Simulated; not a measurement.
Process, species as SMILES: NC1CCCCC1 -> NC1[CH]CCCC1 + H atom (the C-H bond at the site shown breaks; other sites are not compared here)
Structures are relaxed separately at B3LYP-D3(BJ)/def2-TZVP, one conformer each, not searched for the lowest.

Wanted: bond dissociation energy (electronic energy difference), in kcal/mol. Valence correlation only, unless marked. UHF or UKS for open shells. No spin-orbit coupling. No relativistic terms. CBS marks a two-point X^-3 extrapolation of the correlation energy; Hartree-Fock from the larger set. [CCSD(T)-MP2]/basis is that difference in the basis named.

```csv
level,program,bond dissociation energy (kcal/mol)
revPBE-D4/def2-TZVPD,unnamed code + dftd4,101.2
BHLYP-D4/def2-TZVPD,unnamed code + dftd4,103.8
BHLYP/def2-TZVPD,unnamed code,103.4
HSE06/def2-TZVPD,unnamed code,102.4
```

**Question.** Estimate the value at RI-MP2/CBS(cc-pVTZ,cc-pVQZ)+[CCSD(T)-MP2]/cc-pVTZ as computed with an electronic-structure code.

**Answer.** 108.2 kcal/mol, so HSE06/def2-TZVPD differs from it by -5.8 kcal/mol.
